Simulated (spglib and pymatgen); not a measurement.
Space group R-3m, hexagonal axes (No. 166); a = 4.5779 Å, b = 4.5779 Å, c = 37.4184 Å, α = 90.00°, β = 90.00°, γ = 120.00°

```json
[
 {"atom": "Rb", "site": "3b", "symmetry": "-3m", "x": "0.0000", "y": "0.0000", "z": "0.5000"},
 {"atom": "Cd", "site": "6c", "symmetry": "3m", "x": "0.0000", "y": "0.0000", "z": "0.0862"},
 {"atom": "Cd", "site": "6c", "symmetry": "3m", "x": "0.0000", "y": "0.0000", "z": "0.3027"},
 {"atom": "As", "site": "6c", "symmetry": "3m", "x": "0.0000", "y": "0.0000", "z": "0.2310"},
 {"atom": "As", "site": "3a", "symmetry": "-3m", "x": "0.0000", "y": "0.0000", "z": "0.0000"}
]
```

Task: Which lines does a powder of this crystal give with Ag Kα radiation (λ = 0.560885 Å)?

Result: Simulated powder pattern, Ag Kα, λ = 0.560885 Å (kinematic, ideal powder, no thermal factors, no anomalous dispersion; the 30 strongest lines at most, above 1 %, up to 2θ = 30°):

```csv
2θ (°),d (Å),I/Imax (%),hkl
2.58,12.473,35,(0003)
8.16,3.943,11,(1 0 -1 1)
8.81,3.650,29,(1 0 -1 4)
9.18,3.503,63,(0 1 -1 5)
10.11,3.184,7.5,(1 0 -1 7)
10.32,3.118,8.0,(0 0 0 12)
11.83,2.721,61,(1 0 -1 10)
12.91,2.495,14,(0 0 0 15)
13.83,2.329,47,(1 0 -1 13)
14.08,2.289,100,(1 1 -2 0)
14.54,2.216,10,(0 1 -1 14)
16.63,1.939,5.5,(0 2 -2 4)
16.83,1.916,13,(2 0 -2 5)
17.48,1.845,12,(1 1 -2 12)
18.30,1.764,5.9,(1 0 -1 19)
18.43,1.752,18,(0 2 -2 10)
19.14,1.687,27,(1 1 -2 15)
19.78,1.633,17,(0 2 -2 13)
20.67,1.563,7.1,(1 0 -1 22)
21.48,1.505,7.1,(0 1 -1 23)
21.85,1.480,5.0,(2 1 -3 4)
22.01,1.469,11,(1 2 -3 5)
23.26,1.391,18,(2 1 -3 10)
23.93,1.353,8.4,(0 1 -1 26)
24.36,1.329,18,(2 1 -3 13)
24.50,1.322,20,(3 0 -3 0)
27.79,1.168,8.5,(3 0 -3 15)+(0 3 -3 15)
27.87,1.165,5.2,(2 0 -2 26)
28.37,1.144,12,(2 2 -4 0)
29.48,1.102,5.0,(1 2 -3 23)
```

Structure: Materials Project mp-1086664, relaxed with DFT. (spglib and pymatgen; tolerance 0.01 Å.)
